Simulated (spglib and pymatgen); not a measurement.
**SrCo₂(PO₄)₂: a form to analyse**

The cell below is in an arbitrary setting: basis, origin, orientation and order of atoms are not standard.

```xyz
26
Lattice="-4.1333 3.2768 -14.2881 -8.6473 1.4917 -12.8079 -2.3232 6.5353 -6.3822" Properties=species:S:1:pos:R:3 pbc="T T T"
Co   -10.7707     5.3039   -22.3932
Co    -4.7505     5.2794   -13.0746
Co    -9.8264     8.5714   -22.1662
Co    -8.0180     8.5472   -19.6839
O    -11.7340     4.2905   -23.7525
O     -4.6702     2.0185    -8.3113
O     -4.1864     3.3542   -13.1692
O     -8.5107     7.3568   -21.1896
O     -7.8097     5.4469   -15.2298
O    -13.1742     7.6839   -27.6023
O     -1.2444     1.4810    -3.5320
O    -10.1435     5.8256   -17.6478
O     -7.0104     3.2266   -14.2783
O    -10.9944     4.3911   -20.6735
O     -6.7177     5.2881   -12.8685
O     -3.5783     1.8597    -5.9500
O     -3.7872     6.2929   -11.7154
O     -8.4647     7.7884   -17.9088
O    -11.3348     7.2291   -22.2987
O     -9.3797     9.3302   -23.9413
P     -9.8397     7.3110   -17.3739
P     -3.7523     2.6603    -7.2314
P     -3.8714     6.5308   -10.1881
P     -7.6356     4.6463   -13.9484
Sr    -9.3179     3.6986   -18.8677
Sr    -6.2033     6.8847   -16.6002
```

**Question.** Determine the space group and list the independent atoms.

**Answer.** Triclinic, point group -1, Pearson symbol aP26; the primitive cell holds 26 atoms. Sites, in one of the equivalent choices of origin:

Space group P-1 (No. 2); a = 5.075 Å, b = 8.741 Å, c = 9.425 Å, α = 113.89°, β = 102.83°, γ = 92.95°

```tsv
atom	site	symmetry	x	y	z
Sr	2i	1	0.2236	0.7360	0.0506
Co	2i	1	0.8469	0.0891	0.3015
Co	2i	1	0.3876	0.6082	0.4135
P	2i	1	0.1090	0.2804	0.6937
P	2i	1	0.3131	0.2110	0.1918
O	2i	1	0.0163	0.1195	0.7122
O	2i	1	0.0361	0.4342	0.8244
O	2i	1	0.4168	0.2939	0.6980
O	2i	1	0.0727	0.7309	0.4717
O	2i	1	0.4273	0.3685	0.3617
O	2i	1	0.9985	0.1674	0.1642
O	2i	1	0.4488	0.0603	0.2058
O	2i	1	0.3612	0.2572	0.0594
```

Structure: Materials Project mp-18659, relaxed with DFT. By spglib and pymatgen, symprec 0.01 Å.
